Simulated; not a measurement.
## SiC (wurtzite, 2H), cut as (11-20) film, 6 layers, bare, biaxial strain +3.0 %

Cell contents Si12C12 (24 atoms). Periodic boundary conditions, with empty space along the open directions.

Method: PBE (plane waves to 420 eV, PAW).

k-points: Γ-centred 5×5×1 mesh; occupations: Fermi-Dirac, 0.020 eV; spin polarisation not allowed. No spin-orbit coupling.

 The relaxation kept the symmetry of its start, so a lower minimum of less symmetry isn't excluded. The in-plane lattice is held at the strain named. The smallest surface cell admits no reconstruction.

| Quantity | Value |
|---|---|
| electronic character | not metallic |
| Kohn-Sham band gap | 1.48 eV |
| character of the gap on the mesh and a band path of the cell's zone | indirect |
| k-point of the valence-band top (reciprocal lattice units) | (0.000, 0.000, 0.000) |
| k-point of the conduction-band bottom (reciprocal lattice units) | (-0.500, -0.250, 0.000) |
| depth of the highest filled level under the vacuum level | 5.36 eV |
| depth of the lowest empty level under the vacuum level | 3.88 eV |
| weight of the highest filled level on the outer atoms | 0.72 |
| weight of the lowest empty level on the outer atoms | 0.70 |
| hole mass of the top band at the zone centre | 1.6 mₑ along the first reciprocal vector, 1.4 mₑ along the second reciprocal vector |
| excess energy per atom over the reference cells C2Si2 | 0.375 eV/atom |
| excess energy per area of one face | 2.50 J/m² |
| change of bonding against the cut | none |
| number of neighbours within 2.242 Å | 3 for 8 atoms, 4 for 16 atoms |
| mean C-Si distance (least to greatest) | 1.898 Å (1.768 to 1.968) |
| cost of relaxation and final run | around 0.05 core-hours (rough) |
